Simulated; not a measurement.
# Ta(100) with 4 layers of random Ta-Au, 2x2: scattering by chemical disorder, part 2 of 2

Wanted: resistance against the alloy's length, first Ta(100) with 4 layers of random Ta-Au, 2x2.

unnamed code; plane-wave DFT, PBE, PAW files; ballistic transport by layer matching (Landauer), zero bias; PAW set soft_1.

So far. Step 3 (With 8 alloy layers): Over the solved energies the transmission per spin lies between 1.52 and 1.57, out of 10.3 channels of the lead on average (up to 10.5).

### Step 4. With 12 alloy layers

In 12 layers a share of 0.75 of the sites is given to Au at random. A fresh draw is used; the growth of the resistance with length is what counts.

System of this step: Ta(100) with 12 layers of random Ta-Au, 2x2. The cell holds 88 atoms: 52 Ta and 36 Au. Its edges and angles: a = 6.605 Å, b = 6.605 Å, c = 36.328 Å, α = 90.0°, β = 90.0°, γ = 90.0°. It derives from Ta. Regions: lead, 40 atoms (40 Ta); scattering region, 48 atoms (36 Au and 12 Ta). The structure is stacked along c, and the current runs across the ab planes.

The input, input.yaml:

```yaml
crystal:
  lattice:
    - [6.60512, 0.0, 0.0]
    - [0.0, 6.60512, 0.0]
    - [0.0, 0.0, 36.32816]
  atoms:
    - { symbol: Ta, position: [0.0, 0.0, 0.0227272727] }
    - { symbol: Ta, position: [0.0, 0.5, 0.0227272727] }
    - { symbol: Ta, position: [0.5, 0.0, 0.0227272727] }
    - { symbol: Ta, position: [0.5, 0.5, 0.0227272727] }
    - { symbol: Ta, position: [0.25, 0.25, 0.0681818182] }
    - { symbol: Ta, position: [0.25, 0.75, 0.0681818182] }
    - { symbol: Ta, position: [0.75, 0.25, 0.0681818182] }
    - { symbol: Ta, position: [0.75, 0.75, 0.0681818182] }
    - { symbol: Ta, position: [0.0, 0.0, 0.1136363636] }
    - { symbol: Ta, position: [0.0, 0.5, 0.1136363636] }
    - { symbol: Ta, position: [0.5, 0.0, 0.1136363636] }
    - { symbol: Ta, position: [0.5, 0.5, 0.1136363636] }
    - { symbol: Ta, position: [0.25, 0.25, 0.1590909091] }
    - { symbol: Ta, position: [0.25, 0.75, 0.1590909091] }
    - { symbol: Ta, position: [0.75, 0.25, 0.1590909091] }
    - { symbol: Ta, position: [0.75, 0.75, 0.1590909091] }
    - { symbol: Ta, position: [0.0, 0.0, 0.2045454545] }
    - { symbol: Ta, position: [0.0, 0.5, 0.2045454545] }
    - { symbol: Ta, position: [0.5, 0.0, 0.2045454545] }
    - { symbol: Ta, position: [0.5, 0.5, 0.2045454545] }
    - { symbol: Au, position: [0.25, 0.25, 0.25] }
    - { symbol: Au, position: [0.25, 0.75, 0.25] }
    - { symbol: Au, position: [0.75, 0.25, 0.25] }
    - { symbol: Au, position: [0.75, 0.75, 0.25] }
    - { symbol: Au, position: [0.0, 0.0, 0.2954545455] }
    - { symbol: Au, position: [0.0, 0.5, 0.2954545455] }
    - { symbol: Ta, position: [0.5, 0.0, 0.2954545455] }
    - { symbol: Au, position: [0.5, 0.5, 0.2954545455] }
    - { symbol: Au, position: [0.25, 0.25, 0.3409090909] }
    - { symbol: Au, position: [0.25, 0.75, 0.3409090909] }
    - { symbol: Au, position: [0.75, 0.25, 0.3409090909] }
    - { symbol: Au, position: [0.75, 0.75, 0.3409090909] }
    - { symbol: Au, position: [0.0, 0.0, 0.3863636364] }
    - { symbol: Ta, position: [0.0, 0.5, 0.3863636364] }
    - { symbol: Au, position: [0.5, 0.0, 0.3863636364] }
    - { symbol: Au, position: [0.5, 0.5, 0.3863636364] }
    - { symbol: Au, position: [0.25, 0.25, 0.4318181818] }
    - { symbol: Au, position: [0.25, 0.75, 0.4318181818] }
    - { symbol: Au, position: [0.75, 0.25, 0.4318181818] }
    - { symbol: Au, position: [0.75, 0.75, 0.4318181818] }
    - { symbol: Au, position: [0.0, 0.0, 0.4772727273] }
    - { symbol: Au, position: [0.0, 0.5, 0.4772727273] }
    - { symbol: Au, position: [0.5, 0.0, 0.4772727273] }
    - { symbol: Ta, position: [0.5, 0.5, 0.4772727273] }
    - { symbol: Ta, position: [0.25, 0.25, 0.5227272727] }
    - { symbol: Au, position: [0.25, 0.75, 0.5227272727] }
    - { symbol: Ta, position: [0.75, 0.25, 0.5227272727] }
    - { symbol: Ta, position: [0.75, 0.75, 0.5227272727] }
    - { symbol: Au, position: [0.0, 0.0, 0.5681818182] }
    - { symbol: Au, position: [0.0, 0.5, 0.5681818182] }
    - { symbol: Au, position: [0.5, 0.0, 0.5681818182] }
    - { symbol: Au, position: [0.5, 0.5, 0.5681818182] }
    - { symbol: Au, position: [0.25, 0.25, 0.6136363636] }
    - { symbol: Au, position: [0.25, 0.75, 0.6136363636] }
    - { symbol: Au, position: [0.75, 0.25, 0.6136363636] }
    - { symbol: Au, position: [0.75, 0.75, 0.6136363636] }
    - { symbol: Ta, position: [0.0, 0.0, 0.6590909091] }
    - { symbol: Ta, position: [0.0, 0.5, 0.6590909091] }
    - { symbol: Au, position: [0.5, 0.0, 0.6590909091] }
    - { symbol: Ta, position: [0.5, 0.5, 0.6590909091] }
    - { symbol: Au, position: [0.25, 0.25, 0.7045454545] }
    - { symbol: Ta, position: [0.25, 0.75, 0.7045454545] }
    - { symbol: Au, position: [0.75, 0.25, 0.7045454545] }
    - { symbol: Au, position: [0.75, 0.75, 0.7045454545] }
    - { symbol: Ta, position: [0.0, 0.0, 0.75] }
    - { symbol: Au, position: [0.0, 0.5, 0.75] }
    - { symbol: Ta, position: [0.5, 0.0, 0.75] }
    - { symbol: Au, position: [0.5, 0.5, 0.75] }
    - { symbol: Ta, position: [0.25, 0.25, 0.7954545455] }
    - { symbol: Ta, position: [0.25, 0.75, 0.7954545455] }
    - { symbol: Ta, position: [0.75, 0.25, 0.7954545455] }
    - { symbol: Ta, position: [0.75, 0.75, 0.7954545455] }
    - { symbol: Ta, position: [0.0, 0.0, 0.8409090909] }
    - { symbol: Ta, position: [0.0, 0.5, 0.8409090909] }
    - { symbol: Ta, position: [0.5, 0.0, 0.8409090909] }
    - { symbol: Ta, position: [0.5, 0.5, 0.8409090909] }
    - { symbol: Ta, position: [0.25, 0.25, 0.8863636364] }
    - { symbol: Ta, position: [0.25, 0.75, 0.8863636364] }
    - { symbol: Ta, position: [0.75, 0.25, 0.8863636364] }
    - { symbol: Ta, position: [0.75, 0.75, 0.8863636364] }
    - { symbol: Ta, position: [0.0, 0.0, 0.9318181818] }
    - { symbol: Ta, position: [0.0, 0.5, 0.9318181818] }
    - { symbol: Ta, position: [0.5, 0.0, 0.9318181818] }
    - { symbol: Ta, position: [0.5, 0.5, 0.9318181818] }
    - { symbol: Ta, position: [0.25, 0.25, 0.9772727273] }
    - { symbol: Ta, position: [0.25, 0.75, 0.9772727273] }
    - { symbol: Ta, position: [0.75, 0.25, 0.9772727273] }
    - { symbol: Ta, position: [0.75, 0.75, 0.9772727273] }
kpoints:
  mp_grid: { grid: [4, 4, 1] }
hamiltonian:
  xc: pbe
  pseudopotentials: { kind: paw, paw: { folder: soft_1 } }
scf:
  occupations: { method: fermi_dirac, width: 0.1 }
output:
  transmission: { leads: [[0, 4]], kmesh: [8, 8], e_range: [-0.05, 0.05], de: 0.05 }
  write_potential: true
  write_density: true
  volumetric_format: npy
```

Launch:

```bash
$ dft run input.yaml --threads 4 --pin off --max-ram 15360MiB --backend cpu --events-out ev --progress --plain --runs-dir out
```

Numbers of over 12 decimals in the logs are rounded to 6 here.

Log:

```text
[...]
Crystal: 88 atoms, lattice volume = 1584.911 Å³
Basis set: ecut = 420 eV, 30897 PW (Γ)
Bands: 816, of which v1, the nominal top of the filled ones, is band 680 counted from 1 (679 counted from 0)
Symmetry: 1 space group operations
[...]
k-points: 10 of 16 (time reversal used)
[...]
SCF iter   1: F=—  HF=-990796.715867 eV  |F-HF|=—  |Δ(HF+E_count)|=         —  Δρ=4.73e-1  dr2=1.28e5  ethr=3.10e-3  ⟨swp⟩=5.0  Hψ=27330  notcnv=0
[...]
SCF iter  15: F=-989971.016057 eV  HF=-989971.016057 eV  |F-HF|=3.03e-8  |Δ(HF+E_count)|=   8.61e-9  Δρ=4.61e-7  dr2=3.18e-8  ethr=7.35e-12  ⟨swp⟩=11.7  Hψ=33089  notcnv=0
SCF 1 converged in 15 iterations: F = -989971.016057 eV  dr2 = 3.18e-8
[...]
transmission: 222 of 2210 steps passed
transmission: 444 of 2210 steps passed
[...]
transmission: 2210 of 2210 steps passed
SCF converged after 15 iterations
Free energy (F): -989971.016057 eV
[...]
Internal energy: -989968.313436 eV  (E = F + TS)
E sigma→0 (E₀):  -989969.664747 eV
Entropy (-TS):   -2.702620 eV (-30.712 meV/atom)
Fermi energy:    19.119062 eV
[...]
--- Band table (eV; the first three rows and the last of 10) ---
  k-point 0: bands = [... 676 lower, 19.3202, 19.3579, 19.3993, 19.4192, 19.4397, 19.4589, 19.4884, 19.5706, ... 132 higher]
  k-point 1: bands = [... 676 lower, 19.1912, 19.2145, 19.2288, 19.2712, 19.2774, 19.3081, 19.3294, 19.3355, ... 132 higher]
  k-point 2: bands = [... 676 lower, 19.0097, 19.0141, 19.0483, 19.0796, 19.0923, 19.1007, 19.1198, 19.1286, ... 132 higher]
  k-point 9: bands = [... 676 lower, 18.6704, 18.7062, 18.7624, 18.7773, 18.8086, 18.8495, 18.8939, 19.0013, ... 132 higher]
--- Transmission ---
  basis      : 377 plane waves across, 65 finite elements along
  points     : 34, standing for a mesh of 8 x 8
[...]
channels       : 1.023438e1 a spin
[...]
junction   : crystal 0 to crystal 0, 0.70 to 35.37 Å
    transmission   : 1.166560e0 a spin
[...]
```

The job ended after 60 min (4 threads of Arm Neoverse V1, shared host; peak memory 10 GiB; 3.6 h of CPU time).

This step gave:

```
free energy                                    : -989971.0161 eV
energy at zero smearing                        : -989969.6647 eV
Fermi energy                                   : 19.12 eV
transmission per spin nearest the Fermi level  : 1.167
open channels per spin nearest the Fermi level : 10.23
step of the lead's potential                   : 12.6 meV
```

Per spin. Table of transmission, zone mean by energy, zero at the Fermi level:

```csv
energy (eV),"transmission, zone mean"
-0.0500,1.25
0.0000,1.17
0.0500,1.15
```

Over the solved energies the transmission per spin lies between 1.15 and 1.25, out of 10.2 channels of the lead on average (up to 10.3).

### Step 5. Resistance against length

This step: plane-wave DFT, PBE, PAW files; ballistic transport by layer matching (Landauer), zero bias; residual resistivity from the slope of the area resistance, atoms on the host's lattice; PAW set soft_1.

This step gave:

```yaml
resistivity: 210.8 µΩ cm
intercept: 0.1119 fΩ m²
scatter_about_the_fit: 0.1502 fΩ m²
```

Resistance, by row:

```csv
run,length (Å),T,channels N,RA (fΩ m²)
n4,6.605,2.892,10.26,1.398
n8,13.21,1.541,10.34,3.109
n12,19.82,1.189,10.21,4.183
```

The area resistance by length of the alloy:

```csv
length of the alloy (Å),area resistance (fΩ m²)
6.61,1.40
13.21,3.11
19.82,4.18
```

The area resistance goes from 1.4 to 4.2 fΩ m² between 6.6 and 19.8 Å, a slope of 211 µΩ cm.

By hand from the end points: (4.183 − 1.398) fΩ m² / (19.82 − 6.61) Å = 211 µΩ cm, since 1 fΩ m² per Å is 1000 µΩ cm.

### Step 6. Summary of results

```
resistivity from the slope  : 211 µΩ cm
area resistance over 6.61 Å : 1.40 fΩ m²
area resistance over 13.2 Å : 3.11 fΩ m²
area resistance over 19.8 Å : 4.18 fΩ m²
```

What this shows: The slope gives 211 µΩ cm. The points scatter by 0.15 fΩ m² about the line, with one random draw a length in a 2x2 cell, so the slope is a rough value. The lead's own channel count moves between the runs (10.3, 10.3 and 10.2), which shifts RA and the slope too. Read with a model of isotropic scattering on a spherical Fermi surface and the lead's 1.8×10¹⁵ S/m², this slope means a mean free path near 2.0 Å (a rough figure, since the alloy's own channel count differs); over these lengths the model's slope is within 3 % of its bulk resistivity, though a free path of a few ångströms strains the picture. The atoms sit on the host's lattice, so scattering by size misfit is left out. With 75 % of Au, whose own structure is another, this is a hypothetical phase. Spin-orbit coupling is left out, which matters for Au and Ta.

[Logs are printed without paths, hosts, clocks, repeated set-up lines and the standing remarks that a program may print on its own settings, such as how far it seeks lower states.]

[Hosts, paths, dates, database ids (printed as entryN), source tags and the programs' standing remarks are cut or masked in the printed files.]
